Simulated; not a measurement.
## CsSrF3 (Pm-3m): the host for defect calculations

Aim: the runs on the perfect crystal CsSrF3 (Pm-3m) that a defect calculation needs first.

Calculated with an electronic-structure code; plane-wave PAW DFT, PBEsol; relaxation of the defect-free supercell in its symmetry, in the first sound run; inputs show where later runs differ.

Most raw output is cut from this account.

### 1. Set-up

The structure is cubic, space group Pm-3m (No. 221). The conventional cell has a = 4.737 Å, b = 4.737 Å, c = 4.737 Å, α = 90.00°, β = 90.00°, γ = 90.00°. Nearest to Cs lie 12 F at 3.35 Å. Nearest to Sr lie 6 F at 2.37 Å. F has 2 Sr at 2.37 Å and 4 Cs at 3.35 Å nearest. Farther neighbours and most contacts between anions are not listed.

### 2. Defect free supercell relaxed in its symmetry

This cell, the one that will hold the defects, is built from the relaxed host. Symmetry fixes every atom, so this run gives the energy of the symmetric cell at the supercell's k-points, the reference for the test of stability.

Contents of pristine.symmetric/input.yaml:

```yaml
crystal:
  lattice:
    - [9.4744433505, 0.0, 0.0]
    - [0.0, 9.4744433505, 0.0]
    - [0.0, 0.0, 9.4744433505]
  atoms:
    - { symbol: Cs, position: [0.0, 0.0, 0.0] }
    - { symbol: Sr, position: [0.25, 0.25, 0.25] }
    - { symbol: F, position: [0.0, 0.25, 0.25] }
    - { symbol: F, position: [0.25, 0.0, 0.25] }
    - { symbol: F, position: [0.25, 0.25, 0.0] }
    - { symbol: Cs, position: [0.0, 0.0, 0.5] }
    - { symbol: Sr, position: [0.25, 0.25, 0.75] }
    - { symbol: F, position: [0.0, 0.25, 0.75] }
[... 28 atom lines left out ...]
    - { symbol: Sr, position: [0.75, 0.75, 0.75] }
    - { symbol: F, position: [0.5, 0.75, 0.75] }
    - { symbol: F, position: [0.75, 0.5, 0.75] }
    - { symbol: F, position: [0.75, 0.75, 0.5] }
basis:
  ecutwfc: 420
  xc_grid: 2
hamiltonian:
  xc: pbesol
kpoints:
  mp_grid: { grid: [1, 1, 1] }
scf:
  occupations: { method: fermi_dirac, width: 0.01 }
  max_iter: 100
  lower_state_search: "off"
output:
  forces: true
relax:
  f_tol: 0.015
  max_steps: 60
  escape_saddle: false
checkpoint:
  write: "../pristine.symmetric.run"
  compress: false
  write_wavefunctions: false
  write_every: 100000
```

On the command line:

```bash
> dft run input.yaml --threads 4 --pin off --max-ram 9420MiB --backend cpu --events-out ev --progress --plain --runs-dir out
```

The job ended after 5.3 s (4 threads of Arm Neoverse V1, shared host; peak memory 0.83 GiB).

The forces vanish from the start, and no atom moves.

### 3. Defect free supercell relaxed from displaced atoms

This step: plane-wave PAW DFT, PBEsol; relaxation of the defect-free supercell from random displacements, a test of the host's stability.

pristine.rattled/input.yaml, as its differences from pristine.symmetric/input.yaml of step 2:

```diff
@@ -61,6 +61,6 @@
   f_tol: 0.015
-  max_steps: 60
-  escape_saddle: false
+  max_steps: 120
+  random_displacement: { amplitude: 0.06, seed: 175 }
 checkpoint:
-  write: "../pristine.symmetric.run"
+  write: "../pristine.rattled.run"
   compress: false
```

Wall time 44 s (4 threads); peak memory 0.85 GiB.

Relaxation path:

```tsv
step	energy less that of the first step (eV)	largest force component (eV/Å)
1	0.0000	0.6447
2	-0.2032	0.2865
3	-0.2966	0.1295
4	-0.3773	0.1946
5	-0.5202	0.0973
6	-0.5780	0.0275
7	-0.5800	0.0945
8	-0.6015	0.0084
9	-0.6015	0.0084
10	-0.6021	0.0128
11	-0.6021	0.0254
12	-0.6027	0.0010
13	-0.6027	0.0010
```

The atoms that moved most (Å, from the sites as typed, ahead of the random displacement, the mean shift of all atoms taken out):

```tsv
atom	dx	dy	dz	length
F10	0.357	-0.222	0.000	0.420
F5	-0.357	0.222	0.000	0.420
F15	0.220	-0.357	0.000	0.420
F25	0.221	-0.356	0.000	0.420
F20	-0.221	0.356	0.000	0.419
F30	-0.223	0.355	0.000	0.419
F35	-0.355	0.222	0.000	0.419
F40	0.355	-0.221	0.000	0.419
```

Final coordinates:

```xyz
40
Lattice="9.4744 0.0000 0.0000 0.0000 9.4744 0.0000 0.0000 0.0000 9.4744" Properties=species:S:1:pos:R:3 pbc="T T T"
Cs    0.1275    0.0721   -0.0068
Sr    2.3677    2.3697    2.3619
F    -0.0008    2.1312    2.6771
F     2.6058    0.0010    2.0464
F     2.0111    2.5916   -0.0067
Cs   -0.1287   -0.0701    4.7306
Sr    2.3678    2.3697    7.0991
F    -0.0008    2.1311    6.7842
F     2.6059    0.0010    7.4147
F     2.7248    2.1479    4.7305
Cs    0.0706    4.8671   -0.0066
Sr    2.3677    7.1070    2.3618
F    -0.0010    7.3461    2.0484
F     2.1288    4.7384    2.6762
F     2.5881    6.7496   -0.0068
Cs   -0.0721    4.6103    4.7304
Sr    2.3678    7.1070    7.0991
F    -0.0009    7.3460    7.4125
F     2.1287    4.7384    6.7849
F     2.1467    7.4631    4.7304
Cs    4.8078    0.1297   -0.0067
Sr    7.1050    2.3696    2.3620
F     4.7363    2.6081    2.0472
F     6.8664    0.0012    2.6763
F     7.3263    2.0133   -0.0066
Cs    4.6657   -0.1267    4.7304
Sr    7.1050    2.3697    7.0993
F     4.7362    2.6085    7.4141
F     6.8658    0.0013    6.7853
F     6.8819    2.7245    4.7306
Cs    4.8645    4.8098   -0.0065
Sr    7.1050    7.1071    2.3618
F     4.7364    6.8681    2.6747
F     7.3436    4.7382    2.0485
F     6.7499    7.3290   -0.0067
Cs    4.6088    4.6674    4.7304
Sr    7.1050    7.1071    7.0992
F     4.7364    6.8680    6.7858
F     7.3435    4.7383    7.4126
F     7.4603    6.8856    4.7305
```

The relaxation ends 15 meV an atom lower than the displaced start, with a largest force component of 9.8e-4 eV/Å.

### 4. Host on a dense mesh

This step: plane-wave PAW DFT, PBEsol; single point of the defect-free host, a test of the k-point sampling.

System of this step: CsSrF3 (Pm-3m). It takes space group Pm-3m (No. 221, cubic). Conventional cell: a = 4.737 Å, b = 4.737 Å, c = 4.737 Å, α = 90.00°, β = 90.00°, γ = 90.00°. Nearest to Cs lie 12 F at 3.35 Å. Sr has 6 F at 2.37 Å nearest. Nearest to F lie 2 Sr at 2.37 Å and 4 Cs at 3.35 Å. Farther neighbours and most contacts between anions are not listed.

Contents of dense/input.yaml:

```yaml
crystal:
  lattice:
    - [4.7372216752, 0.0, 0.0]
    - [0.0, 4.7372216752, 0.0]
    - [0.0, 0.0, 4.7372216752]
  atoms:
    - { symbol: Cs, position: [0.0, 0.0, 0.0] }
    - { symbol: Sr, position: [0.5, 0.5, 0.5] }
    - { symbol: F, position: [0.0, 0.5, 0.5] }
    - { symbol: F, position: [0.5, 0.0, 0.5] }
    - { symbol: F, position: [0.5, 0.5, 0.0] }
basis:
  ecutwfc: 420
  xc_grid: 2
hamiltonian:
  xc: pbesol
kpoints:
  mp_grid: { grid: [6, 6, 6] }
scf:
  occupations: { method: fermi_dirac, width: 0.01 }
  max_iter: 100
  lower_state_search: "off"
checkpoint:
  write: "../dense.run"
  compress: false
  write_wavefunctions: false
  write_every: 100000
```

Wall time 0.88 s (4 threads); peak memory 0.41 GiB; 2.9 s of CPU time.

### 5. Defect free supercell at the zone centre

The supercell is run at the zone centre, to see how far that sampling misses the dense mesh.

System of this step: CsSrF3 (Pm-3m). The structure is cubic, space group Pm-3m (No. 221). The conventional cell has a = 4.737 Å, b = 4.737 Å, c = 4.737 Å, α = 90.00°, β = 90.00°, γ = 90.00°. Cs has 12 F at 3.35 Å nearest. Nearest to Sr lie 6 F at 2.37 Å. Nearest to F lie 2 Sr at 2.37 Å and 4 Cs at 3.35 Å. Farther neighbours and most contacts between anions are not listed.

pristine.sampling_gamma/input.yaml, as its differences from pristine.rattled/input.yaml of step 3:

```diff
@@ -57,10 +57,4 @@
   lower_state_search: "off"
-output:
-  forces: true
-relax:
-  f_tol: 0.015
-  max_steps: 120
-  random_displacement: { amplitude: 0.06, seed: 175 }
 checkpoint:
-  write: "../pristine.rattled.run"
+  write: "../pristine.sampling_gamma.run"
   compress: false
```

The job ended after 4.3 s (4 threads; peak memory 0.84 GiB; 13 s of CPU time).

### 6. Defect free supercell at the quarter point

The supercell is run at one point off the zone centre, to see how far that sampling misses the dense mesh.

pristine.sampling_quarter/input.yaml, as its differences from pristine.sampling_gamma/input.yaml of step 5:

```diff
@@ -52,3 +52,3 @@
 kpoints:
-  mp_grid: { grid: [1, 1, 1] }
+  mp_grid: { grid: [1, 1, 1], shift: [0.25, 0.25, 0.25] }
 scf:
@@ -58,3 +58,3 @@
 checkpoint:
-  write: "../pristine.sampling_gamma.run"
+  write: "../pristine.sampling_quarter.run"
   compress: false
```

It took 4.2 s on 4 threads; peak memory 1.2 GiB; 13 s of CPU time.

### 7. What came out

| Item | Value |
| --- | --- |
| supercell relaxed in its symmetry less the displaced and relaxed one | 0.348 eV |
| energy an atom at the zone centre alone less that on the dense mesh | 0.016 eV |
| energy an atom at one point at (¼, ¼, ¼) less that on the dense mesh | 0.000 eV |

**Reading.** Step 3: The energy fell by 0.603 eV from the randomly displaced start; against the sites as typed, F10 ends farthest off, by 0.42 Å, once the mean shift is taken out. The symmetric structure is not the lowest in this supercell: displaced atoms fall into a lower one. All at zero temperature.

[Logs are printed without paths, hosts, clocks, repeated set-up lines and the standing remarks that a program may print on its own settings, such as how far it seeks lower states.]

[Hosts, paths, dates, database ids (printed as entryN), source tags and the programs' standing remarks are cut or masked in the printed files.]

[Runs of the host that timed out are not shown.]

[For some hosts the program warned that the k-mesh of the response run may be too coarse for force constants and the static dielectric constant; such warnings are not always shown.]
